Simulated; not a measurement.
Unnamed-code run on ZnO (P3m1, 4 atoms in the cell): self-consistent single point.

Level of theory: PBE (plane waves, PAW; the unnamed code).

The change in words: lattice scaled by 0.98; basis.ecutwfc: 30.9 Ry → 37.1 Ry. Reference geometry:
```
ZnO
1.0
    1.62987    -2.82303     0.00000
    1.62987     2.82303     0.00000
    0.00000     0.00000     5.22563
Zn O
2 2
Direct
  0.66667   0.33333   0.50957
  0.33333   0.66667   0.00000
  0.66667   0.33333   0.88200
  0.33333   0.66667   0.38200
```

Reference input (self-consistent single point, DFT, PBE, plane waves, default PAW files): basis.ecutwfc = 30.9 Ry; kpoints.mp_grid.grid = 9 9 5; hamiltonian.xc = pbe; hamiltonian.pseudopotentials = {kind: paw} (the program's default PAW files); scf.occupations.method = fermi_dirac; scf.occupations.width = 0.0015 Ry. This run's input differs from it in these lines:

Input for the unnamed code:
```diff
@@ -3,5 +3,5 @@
   lattice:
-    - [1.629875, -2.823026, 0.000000]
-    - [1.629875, 2.823026, 0.000000]
-    - [0.000000, 0.000000, 5.225630]
+    - [1.597278, -2.766565, 0.000000]
+    - [1.597278, 2.766565, 0.000000]
+    - [0.000000, 0.000000, 5.121117]
   atoms:
@@ -12,3 +12,3 @@
 basis:
-  ecutwfc: 30.9 Ry
+  ecutwfc: 37.1 Ry
 kpoints:
```

The program printed (abridged):

```
SCF iter   1: F=—  HF=-7773.540886 eV  |F-HF|=—  |Δ(HF+E_count)|=         —  Δρ=1.55e-3  dr2=3.40e-4  ethr=1.77e-3  ⟨swp⟩=6.0  Hψ=5177  notcnv=0
all-band conjugate gradients solve this SCF's bands
preconditioner: auto → Resta (q_TF=auto, 2.626 Å⁻¹)
SCF iter   2: F=—  HF=-7773.542120 eV  |F-HF|=—  |Δ(HF+E_count)|=   1.23e-3  Δρ=8.84e-4  dr2=1.79e-4  ethr=9.44e-7  ⟨swp⟩=2.6  Hψ=2683  notcnv=0
SCF iter   3: F=—  HF=-7773.542191 eV  |F-HF|=—  |Δ(HF+E_count)|=   7.12e-5  Δρ=3.49e-4  dr2=2.63e-5  ethr=4.97e-7  ⟨swp⟩=2.8  Hψ=2024  notcnv=0
SCF iter   4: F=—  HF=-7773.542195 eV  |F-HF|=—  |Δ(HF+E_count)|=   3.98e-6  Δρ=6.58e-5  dr2=1.59e-6  ethr=7.31e-8  ⟨swp⟩=2.0  Hψ=1874  notcnv=0
SCF iter   5: F=—  HF=-7773.542197 eV  |F-HF|=—  |Δ(HF+E_count)|=   1.78e-6  Δρ=8.68e-5  dr2=1.44e-6  ethr=4.40e-9  ⟨swp⟩=2.0  Hψ=2000  notcnv=0
SCF iter   6: F=—  HF=-7773.542196 eV  |F-HF|=—  |Δ(HF+E_count)|=   7.54e-7  Δρ=2.03e-5  dr2=1.20e-7  ethr=4.01e-9  ⟨swp⟩=2.0  Hψ=1900  notcnv=0
SCF iter   7: F=-7773.542196 eV  HF=-7773.542196 eV  |F-HF|=6.93e-10  |Δ(HF+E_count)|=   1.24e-7  Δρ=3.75e-6  dr2=1.05e-8  ethr=2.78e-10  ⟨swp⟩=5.1  Hψ=4909  notcnv=0
SCF 1 converged in 7 iterations: F = -7773.542196 eV  dr2 = 1.05e-8
Free energy (F): -7773.542196 eV
Internal energy: -7773.542196 eV  (E = F + TS)
E sigma→0 (E₀):  -7773.542196 eV
Fermi energy:    8.448142 eV
--- Forces (eV/Å), atoms counted from 1 ---
  atom   1  Zn    -0.00000000     0.00000000    -0.65901996
  atom   2  Zn     0.00000000    -0.00000000     0.29980992
  atom   3  O      0.00000000    -0.00000000     0.33234541
  atom   4  O      0.00000000     0.00000000     0.02685680
--- Stress (GPa, compression-positive) ---
       12.369543       0.000000       0.000000
        0.000000      12.369543      -0.000000
        0.000000       0.000000      15.545021
  P = ⅓ Tr σ = 13.4280 GPa (134.280 kbar)
  The stress holds the Pulay correction. Without it, at fixed plane waves, as pw.x and ABINIT print it: P = 13.3902 GPa
```

The run converged in 7 iterations. Against the reference run the free energy goes up by 31.3 meV/atom, the pressure goes from 3.50 to 13.43 GPa, the largest force goes from 0.561 to 0.659 eV/Å and the gap on the mesh goes from 0.783 to 0.876 eV.

The starting cell has typed, rounded lattice constants, without a prior relaxation at this level. Its lattice was rescaled by up to half a per cent. One atom was moved a little off its site on purpose. For this run, on top of that: lattice scaled by 0.98. The unnamed code's pressure includes its estimate of the finite-basis (Pulay) stress.
